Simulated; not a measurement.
Potential energy curve for CB (cation, charge +1), lowest triplet found (which spin is the ground state isn't settled by this scan).

CASSCF(6,8)/aug-cc-pVDZ.

The active space was taken from AVAS on the full valence shells. The lowest solution found at each distance is kept, so the active orbitals can change their character along the curve. Natural occupation numbers of the active orbitals:

```tsv
R / Å	occupations
1.16	1.98 1.41 0.99 0.99 0.58 0.02 0.02 0.01
1.25	1.98 1.48 0.98 0.98 0.51 0.03 0.03 0.01
1.32	1.98 1.52 0.98 0.98 0.47 0.03 0.03 0.01
1.39	1.97 1.55 0.98 0.98 0.43 0.04 0.04 0.01
1.47	1.97 1.59 0.98 0.98 0.39 0.04 0.04 0.02
1.53	1.97 1.62 0.97 0.97 0.36 0.05 0.05 0.02
1.58	1.96 1.64 0.97 0.97 0.34 0.05 0.05 0.02
1.62	1.96 1.65 0.97 0.97 0.32 0.05 0.05 0.02
1.67	1.96 1.67 0.97 0.97 0.30 0.05 0.05 0.02
1.71	1.96 1.68 0.97 0.97 0.28 0.06 0.06 0.03
```

The scan ran from 1.16 to 5.49 Å; beyond the distances shown full CI changes its symmetry label.
